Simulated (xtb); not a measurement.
C7H15Te, charge +1, singlet, at a GFN2-xTB geometry (a state made from the parent by changing its charge). Base run: xtb with GFN2-xTB.

Input for xtb:
```
$ xtb mol.xyz --gfn 2 --chrg 1 --json

# file mol.xyz
23

C      1.61775775     2.04763322    -0.00130895
C      1.76509846     0.59144349     0.13791622
C      3.13143547     0.07015454     0.31152454
Te     0.26328556    -0.77052176     0.07633651
C     -1.69718349     0.35094050    -0.18245205
C     -1.63320134     1.22684012    -1.41776320
C     -2.68121522    -0.79447600    -0.36754900
C     -1.99422934     1.13310199     1.08174803
H      0.67737352     2.41867883     0.39960791
H      1.63951672     2.30553970    -1.06512202
H      2.44980555     2.57348427     0.46520998
H      3.79642204     0.48974127    -0.44721595
H      3.53078659     0.40921877     1.27220879
H      3.18104701    -1.01799004     0.28037633
H     -1.33898655     0.65510504    -2.29657466
H     -0.95489552     2.06702374    -1.29500668
H     -2.62698673     1.63184551    -1.60593413
H     -2.68701596    -1.46035209     0.49632319
H     -3.68616737    -0.39040142    -0.48094845
H     -2.45266194    -1.37563467    -1.26138106
H     -2.97675157     1.59352183     0.98409765
H     -2.01787836     0.48292223     1.95468922
H     -1.27523044     1.93060152     1.25747789
```

Each row names what was changed in the base input (with any setting that the change needs).

```tsv
change	ΔE vs base (kcal/mol)	HOMO-LUMO gap (eV)	G_solv (kcal/mol)	SCF cycles
base	0.000	2.29	-	15
alpb = toluene	-40.71	2.35	-40.92	15
alpb = ch2cl2	-45.52	2.37	-45.97	15
etemp = 1000	0.000	2.29	-	15
acc = 30	0.000	2.29	-	11
etemp = 5000	-4.04	2.41	-	15
etemp = 10000	-34.58	2.61	-	13
```

ALPB and GBSA are two models with their own fitted parameters for each solvent, which aren't always the measured dielectric constant.
